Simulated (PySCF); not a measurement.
Zr(OH)3(NH2) (H5NO3Zr), SMILES [NH2][Zr]([OH])([OH])[OH], multiplicity 1. Atoms are numbered in the order given.

```xyz
10

Zr     0.0210     0.0275     0.0000
O      1.0139     0.3151     1.6427
H      1.4789     0.7033     2.3852
O      1.0139     0.3151    -1.6427
H      1.4789     0.7033    -2.3852
O     -1.5329     1.1998     0.0000
H     -2.4441     1.4963     0.0000
N     -0.5516    -1.9442     0.0000
H     -0.7247    -2.5174     0.8251
H     -0.7247    -2.5174    -0.8251
```

The structure is a stationary point at B3LYP-D3(BJ)/def2-SVP. The spin state was assumed, not searched. The structure was generated by enumeration; whether it is a known compound was not checked. The def2 effective core potentials stand for the cores of Zr; spin–orbit coupling is left out. One conformer was computed; it need not be the lowest.

Level of theory: TDDFT-B3LYP/def2-SVPD (PySCF).

Vertical excitations. Gas-phase values at a fixed geometry. State labels are in the subgroup Cs.

**Question.** Estimate the UV-visible absorptions. (Estimate from the structure and the level; the computed values follow.)

**Answer.** 
```tsv
state	symmetry	energy (eV)	λ (nm)	f	main pairs
S1	A"	5.38	230	0.001	HOMO→LUMO+1 99 %
S2	A'	5.47	227	0.030	HOMO→LUMO 96 %
S3	A"	6.19	200	0.000	HOMO→LUMO+3 72 %, HOMO→LUMO+6 26 %
S4	A'	6.20	200	0.061	HOMO→LUMO+2 59 %, HOMO→LUMO+5 18 %, HOMO→LUMO+4 12 %
S5	A'	6.31	197	0.006	HOMO→LUMO+4 71 %, HOMO→LUMO+2 18 %
S6	A'	6.38	194	0.013	HOMO→LUMO+5 72 %, HOMO→LUMO+2 20 %
S7	A"	6.50	191	0.003	HOMO→LUMO+6 73 %, HOMO→LUMO+3 26 %
S8	A'	6.67	186	0.013	HOMO→LUMO+7 81 %
S9	A"	6.94	179	0.001	HOMO−1→LUMO 96 %
S10	A'	7.01	177	0.010	HOMO−1→LUMO+1 91 %
T1	A'	5.26	236	0	HOMO→LUMO 72 %, HOMO→LUMO+4 19 %
T2	A"	5.27	235	0	HOMO→LUMO+1 99 %
T3	A'	5.41	229	0	HOMO→LUMO+2 45 %, HOMO→LUMO 16 %, HOMO→LUMO+4 14 %, HOMO→LUMO+5 13 %
T4	A"	6.13	202	0	HOMO→LUMO+3 64 %, HOMO→LUMO+6 34 %
```
Triplets are in the Tamm–Dancoff approximation, which puts them higher than full response would, so one can lie above its singlet here.
